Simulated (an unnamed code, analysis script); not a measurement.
Records of electronic-structure calculations.

## MnAs: how near to magnetism

It takes space group P6_3/mmc (No. 194, hexagonal). The conventional cell has a = 3.710 Å, b = 3.710 Å, c = 5.691 Å, α = 90.00°, β = 90.00°, γ = 120.00°. Mn has 6 As at 2.57 Å and 2 Mn at 2.85 Å nearest. Nearest to As lie 6 Mn at 2.57 Å. Farther neighbours are not listed.

| Item | Value |
| --- | --- |
| method | PBEsol, PAW set soft_1 (files made for PBE); collinear runs at fixed total moment and in a field on the spins (and 4 further levels or steps) |
| program | unnamed code and analysis script 1 |
| settings of one run | cutoff 420 eV, 12×12×7 k-mesh, Fermi-Dirac occupations, smearing width 0.05 eV |
| notes | The database entry behind the starting cell differs from later determinations by our own check (0.1 to 0.3 % short, probably kX units). In doubt: the program’s search for lower states was switched off, so a lower magnetic state than those reached may exist. |
| state of the free run | ferromagnetic |
| net moment of the free run | 6.20 μB |
| energy of the free run from the state without spin | -1502 meV a cell |
| lowest of the fixed moments tried | M = 6.27 μB, -1501 meV |
| dM/dB between 0 and 300 T | 0.211 μB a cell per 1000 T |

At this level the system is magnetic: the free run keeps 3.11 μB on the largest site. No other order was typed. Among the fixed moments, E(M) falls 1501 meV below the state without spin and is lowest near 6.27 μB on this grid.

Measured cost of this study's runs, whether or not they are used above (unnamed code, MnAs, 4 atoms, cutoff 420 eV), on shared hosts:

| run | level | k-mesh | hardware | runs | wall time |
| --- | --- | --- | --- | --- | --- |
| SCF | PBEsol, spin-polarised | 10×10×6 | 1 thread of Intel Xeon at 2.70GHz | 1 | 24 s |
| SCF, from a saved state | PBEsol, spin-polarised | 12×12×7 | 2 threads of Intel Xeon at 2.70GHz | 1 | 13 s |
| SCF | PBEsol | 12×12×7 | 1 thread of Intel Xeon at 2.70GHz | 2 | 13 s each |
| SCF | PBEsol, spin-polarised | 12×12×7 | 1 thread of Intel Xeon at 2.70GHz | 13 | 21 to 35 s each |

Each time is that of one step. Some steps read the files of earlier runs, which need not all be listed here.

[Hosts, paths, dates, database ids (printed as entryN), source tags and the programs' standing remarks are cut or masked in the printed files.]
